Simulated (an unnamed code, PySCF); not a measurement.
System: sum formula GeHCl$_{2}$ (charge 0, doublet). It need not be the lowest isomer of its formula. 
Coordinates optimised at B3LYP-D3(BJ)/def2-TZVP (unnamed code):
SMILES: [GeH]([Cl])[Cl]
```xyz
4

Ge    -0.0828     0.5378     0.3317
Cl     1.8280    -0.3165    -0.2602
Cl    -1.6624    -0.7210    -0.4752
H     -0.1658     0.4271     1.8880
```
Charge 0, spin multiplicity 2.

Quantity: vertical ionisation energy (to the singlet state of charge +1; each state is the SCF solution reached for its spin), in eV. Cores are frozen in the correlated levels unless marked. UHF or UKS for open shells. Spin-orbit coupling is left out. The frozen core is the preceding noble-gas configuration, with the filled d and f shells of earlier blocks. Non-relativistic. Basis-set limits of correlation are two-point, X^-3; Hartree-Fock from the larger set. [CCSD(T)-MP2]/basis is that difference in the basis named.

```tsv
level	program	vertical ionisation energy (eV)
PBE0/def2-TZVPD	unnamed code	9.37
BHLYP/def2-TZVPD	unnamed code	9.49
M06-2X/def2-TZVPD	PySCF	(withheld)
CCSD/def2-TZVPPD	unnamed code	9.29
RI-MP2/CBS(def2-TZVPPD,def2-QZVPPD)+[CCSD(T)-MP2]/def2-TZVPPD	unnamed code	(withheld)
```

Q: Fill in the missing entries.

A: 
- M06-2X/def2-TZVPD, vertical ionisation energy (eV): 9.44
- RI-MP2/CBS(def2-TZVPPD,def2-QZVPPD)+[CCSD(T)-MP2]/def2-TZVPPD, vertical ionisation energy (eV): 9.28
